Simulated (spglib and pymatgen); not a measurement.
```
EuZnGa
1.0
    5.29894    -2.29394     0.00000
    5.29894     2.29394     0.00000
   -5.27054     0.00000     5.41665
Eu Zn Ga
2 2 2
Direct
  0.54209   0.54209   0.29681
  0.45791   0.45791   0.70319
  0.16583   0.16583   0.72542
  0.83417   0.83417   0.27458
  0.83881   0.83881   0.89454
  0.16119   0.16119   0.10546
```

Question: Give the reciprocal lattice vectors (with 2π) and the volume of the Brillouin zone.

Answer: rows in 1/Å:
```
 0.5929  -1.3695   0.5769
 0.5929   1.3695   0.5769
 0.0000   0.0000   1.1600
```

Zone volume 1.884 Å⁻³.

Question: How many irreducible k-points remain of a Γ-centred 8×8×6 mesh, with time reversal?

Answer: 114 of 384.

Structure: Materials Project mp-1225196, relaxed with DFT. Worked out with spglib and pymatgen to 0.01 Å.
